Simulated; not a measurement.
This concerns the energy of one form of CsPbF3 over another. The value is E(A) − E(B), in meV per atom.

A: CsPbF3 (cubic perovskite, Pm-3m), 5 atoms in the cell, k-point mesh 8×8×8 on the run's own vectors.
```
CsPbF3
1.0
    4.90482     0.00000     0.00000
    0.00000     4.90482     0.00000
    0.00000     0.00000     4.90482
Cs Pb F
1 1 3
Direct
  0.50000   0.50000   0.50000
  0.00000   0.00000   0.00000
  0.00000   0.50000   0.00000
  0.50000   0.00000   0.00000
  0.00000   0.00000   0.50000
```

B: CsPbF3 (R3c), 10 atoms in the cell; this is a cell from a database of computed structures that this text hasn't matched to a measured one, k-point mesh 6×6×6 on the run's own vectors.
```
CELL_PARAMETERS angstrom
      3.47200     2.00456     5.57901
     -3.47200     2.00456     5.57901
      0.00000    -4.00912     5.57901
ATOMIC_POSITIONS crystal
  Cs 0.75854 0.75854 0.75854
  Cs 0.25854 0.25854 0.25854
  Pb 0.00412 0.00412 0.00412
  Pb 0.50412 0.50412 0.50412
  F  0.81276 0.23448 0.70487
  F  0.70487 0.81276 0.23448
  F  0.23448 0.70487 0.81276
  F  0.31276 0.20487 0.73448
  F  0.20487 0.73448 0.31276
  F  0.73448 0.31276 0.20487
```

Plane-wave PAW calculations with the program, its default PAW set, cutoff 420 eV. The structures are at rest with PBE; other levels are single points on them. HSE06 runs on coarser k-point meshes, mended by the PBE difference between the two meshes. Neutral cells; Fermi-Dirac smearing of at most 0.05 eV in the solids, energies taken to zero width. The lattices are those relaxed with PBE, so at other levels the solids can be strained, which adds to the spread. A dispersion term (D3(BJ), or D4 for r2SCAN) was computed beside these levels and is taken off wherever the name lacks it. Nuclei at rest; no vibrational terms. No structure search was made; lower ones may exist. The runs are scalar-relativistic, without spin-orbit coupling.

Levels: PBE, PBE+D3(BJ), LDA, RPBE, HSE06, HSE06+D3(BJ).

**Question.** Which lies lower at each level?

**Answer.** CsPbF3 (R3c) (B): PBE (5), PBE+D3(BJ) (7), LDA (12), HSE06 (6), HSE06+D3(BJ) (8); too close to call: RPBE (1) (values in meV/atom; within 2 meV/atom of zero counts as too close to call). The levels span 11 meV/atom, from RPBE (1) to LDA (12).
